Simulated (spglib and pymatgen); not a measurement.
Input:

```cif
data_Ge4Na4O16Sm4
_chemical_formula_sum 'Na4 Sm4 Ge4 O16'
_space_group_name_H-M_alt 'P 1'
_space_group_IT_number 1
_cell_length_a 11.72812
_cell_length_b 6.65650
_cell_length_c 5.36267
_cell_angle_alpha 90.000
_cell_angle_beta 90.000
_cell_angle_gamma 90.000
loop_
_space_group_symop_operation_xyz
  'x, y, z'
loop_
_atom_site_label
_atom_site_type_symbol
_atom_site_fract_x
_atom_site_fract_y
_atom_site_fract_z
_atom_site_occupancy
Na1 Na 0.00000 0.50000 0.50000 1
Na2 Na 0.50000 0.50000 0.00000 1
Na3 Na 0.50000 0.00000 0.00000 1
Na4 Na 0.00000 0.00000 0.50000 1
Sm1 Sm 0.72119 0.75000 0.50011 1
Sm2 Sm 0.27881 0.25000 0.49989 1
Sm3 Sm 0.77881 0.25000 0.00011 1
Sm4 Sm 0.22119 0.75000 0.99989 1
Ge1 Ge 0.40453 0.75000 0.44074 1
Ge2 Ge 0.59547 0.25000 0.55926 1
Ge3 Ge 0.09547 0.25000 0.94074 1
Ge4 Ge 0.90453 0.75000 0.05926 1
O1 O 0.54423 0.75000 0.31910 1
O2 O 0.45577 0.25000 0.68090 1
O3 O 0.95577 0.25000 0.81910 1
O4 O 0.04423 0.75000 0.18090 1
O5 O 0.67080 0.04563 0.70909 1
O6 O 0.32920 0.95437 0.29091 1
O7 O 0.82920 0.95437 0.20909 1
O8 O 0.17080 0.04563 0.79091 1
O9 O 0.17080 0.45437 0.79091 1
O10 O 0.82920 0.54563 0.20909 1
O11 O 0.32920 0.54563 0.29091 1
O12 O 0.67080 0.45437 0.70909 1
O13 O 0.89125 0.75000 0.73467 1
O14 O 0.10875 0.25000 0.26533 1
O15 O 0.60875 0.25000 0.23467 1
O16 O 0.39125 0.75000 0.76533 1
```

What is the symmetry of this crystal? Give space group, standard cell and sites.

Orthorhombic, point group mmm, Pearson symbol oP28; the primitive cell holds 28 atoms. Sites, in one of the equivalent choices of origin:

Space group Pnma (No. 62); a = 11.7281 Å, b = 6.6565 Å, c = 5.3627 Å, α = 90.00°, β = 90.00°, γ = 90.00°

| atom | site | symmetry | x | y | z |
|---|---|---|---|---|---|
| Na | 4b | -1 | 0.0000 | 0.0000 | 0.5000 |
| Sm | 4c | .m. | 0.2788 | 0.2500 | 0.4999 |
| Ge | 4c | .m. | 0.0955 | 0.2500 | 0.9407 |
| O | 4c | .m. | 0.0442 | 0.7500 | 0.1809 |
| O | 8d | 1 | 0.1708 | 0.0456 | 0.7909 |
| O | 4c | .m. | 0.1088 | 0.2500 | 0.2653 |

Coordinates from mp-555904 of the Materials Project (computed, not measured). Analysis: spglib and pymatgen, 0.01 Å.
